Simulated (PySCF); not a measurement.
# Exercise with solution: entropy of an ideal gas

FSi, SMILES F[Si] (connectivity only; charge and spin as stated), charge +1, multiplicity 1.

Geometry: PBE-D3(BJ)/def2-TZVPD.

PySCF with PBE-D3(BJ)/def2-TZVPD gives the harmonic wavenumbers 979 cm⁻¹ and the rotational temperature 0.8831 K. The molar mass is 47.08 g/mol, the symmetry number 1, the spin multiplicity 1.

Work out the entropy at 298.15 K and 1 atm in the rigid-rotor, harmonic-oscillator model.


Translation (Sackur–Tetrode at 1 atm): S = R[1.5 ln M + 2.5 ln T − 1.16487] = 156.8 J/(mol K).
Rotation: q = T/(σ θ) = 338, S = R[ln q + 1] = 56.7 J/(mol K).
Vibration: with u = 1.4388 ν/T, each mode gives R[u/(e^u − 1) − ln(1 − e^−u)]:
```
ν (cm⁻¹)  modes     u  S (J/(mol K))
--------  -----  ----  -------------
979           1  4.72           0.43
```
These are all the modes. Sum 0.4 J/(mol K).
Spin: R ln 1 = 0.0 J/(mol K).
Total 213.9 J/(mol K); the program's own thermochemistry gives 213.9. Translation makes up 73 % and vibration 0 %. Anharmonicity, hindered rotation and orbital degeneracy are left out.
